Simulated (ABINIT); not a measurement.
Worked example: zone-centre phonon calculation of KBr (Fm-3m, 2 atoms in the cell) in ABINIT.

Method: PBE, norm-conserving pseudopotentials (PseudoDojo nc-sr-05 PBE standard) (plane waves; ABINIT).

The input file:

```
# KBr, PseudoDojo nc-sr-05 PBE standard
pp_dirpath "./"
pseudos "K.upf, Br.upf"
acell 8.7750759790 8.7750759790 8.7750759790
rprim
        -0.0000000000    0.7071067812    0.7071067812
         0.7071067812    0.0000000000    0.7071067812
         0.7071067812    0.7071067812    0.0000000000
natom 2
ntypat 2
znucl 19 35
typat 1 2
xcart
         0.0000000000    0.0000000000    0.0000000000
         3.2835000000    3.2835000000    3.2835000000
      Angstrom
ecut 37
occopt 1
nband 8
kptopt 1
ngkpt 7 7 7
nshiftk 1
shiftk 0 0 0
istwfk *1
nstep 60
tolvrs1 1.0e-16
ndtset 3
prtwf1 1
getwfk2 1
iscf2 -3
kptopt2 2
nqpt2 1
qpt2 0 0 0
rfelfd2 2
tolwfr2 1.0e-20
prtwf2 1
getddk3 2
rfelfd3 3
getwfk3 1
kptopt3 2
nqpt3 1
qpt3 0 0 0
tolvrs3 1.0e-09
rfphon3 1
asr 0
chneut 0
prtvol 1
enunit 2
```

The program printed (abridged):

```
--- !BeginCycle
solver: {iscf: 7, nstep: 60, nline: 4, wfoptalg: 0, }
tolerances: {tolvrs: 1.00E-16, }
...

     iter   Etot(hartree)      deltaE(h)  residm     vres2
 ETOT  1  -45.900508155290    -4.590E+01 2.328E-02 1.292E+02
 ETOT  2  -45.917477053049    -1.697E-02 7.286E-06 6.811E+00
 ETOT  3  -45.917898363098    -4.213E-04 9.592E-07 7.607E-01
 ETOT  4  -45.917908212474    -9.849E-06 8.540E-07 7.299E-02
 ETOT  5  -45.917909393968    -1.181E-06 1.246E-07 3.446E-04
   [... 5 lines left out ...]
 ETOT 11  -45.917909423482    -3.723E-12 1.440E-16 7.805E-13
 ETOT 12  -45.917909423483    -6.111E-13 9.556E-19 4.623E-14
 ETOT 13  -45.917909423480     3.503E-12 2.104E-19 1.305E-15
 ETOT 14  -45.917909423479     3.411E-13 4.626E-21 1.734E-17
 At SCF step   14       vres2   =  1.73E-17 < tolvrs=  1.00E-16 =>converged.

 Cartesian components of stress tensor (hartree/bohr^3)
  sigma(1 1)= -3.27428000E-05  sigma(3 2)=  0.00000000E+00
  sigma(2 2)= -3.27428000E-05  sigma(3 1)=  0.00000000E+00
  sigma(3 3)= -3.27428000E-05  sigma(2 1)=  0.00000000E+00

 ----iterations are completed or convergence reached----

 reduced coordinates (array xred) for    2 atoms
       0.000000000000      0.000000000000      0.000000000000
       0.500000000000      0.500000000000      0.500000000000
 cartesian forces (eV/Angstrom) at end:
    1     -0.00000000000000    -0.00000000000000    -0.00000000000000
    2     -0.00000000000000    -0.00000000000000    -0.00000000000000
 frms,max,avg= 0.0000000E+00 0.0000000E+00   0.000E+00  0.000E+00  0.000E+00 e/A
   [... lines left out ...]
 Fermi (or HOMO) energy (hartree) =   0.00283   Average Vxc (hartree)=  -0.27759
 Fermi (or HOMO) energy (eV) =   0.07696   Average Vxc (eV)=  -7.55362
total_energy        : -4.59179094234793E+01
-Cartesian components of stress tensor (GPa)         [Pressure=  9.6333E-01 GPa]
 Unit cell volume ucvol=  4.7779066E+02 bohr^3
  WARNING : still subject to testing - especially symmetries.
 Unit cell volume ucvol=  4.7779066E+02 bohr^3
   [... lines left out ...]
-  2.020892E+01
 Phonon frequencies in cm-1    :
-  7.306574E-01  7.306576E-01  7.319052E-01  1.164545E+02  1.164545E+02
-  1.629960E+02
 Phonon frequencies in Thz     :
-  2.190456E-02  2.190456E-02  2.194197E-02  3.491219E+00  3.491219E+00
-  4.886497E+00
 Phonon energies in Kelvin  :
-  1.051252E+00  1.051252E+00  1.053047E+00  1.675519E+02  1.675519E+02
-  2.345146E+02

 Calculation completed.
```

The run converged in 14 iterations. 

Summary of the result:
Free energy E − TS: -1249.49 eV
Fermi level (on the code's own zero): 0.08 eV
Pressure: 0.96 GPa
Zone-centre frequencies (cm⁻¹; negative means imaginary; no sum rule applied): 1, 1, 1, 116, 116, 116
ε∞ at this k-point mesh, which may be far from converged in small-gap cells (xx, yy, zz): 2.57, 2.57, 2.57
Born charges at this mesh (mean of the diagonal, e): K 1.12, Br -1.13

The starting cell has typed, rounded lattice constants, without a prior relaxation at this level. Its lattice was rescaled by up to half a per cent. The frequencies listed for the zone centre hold no LO-TO term.

Cost on one core of a shared machine: roughly 10 min.
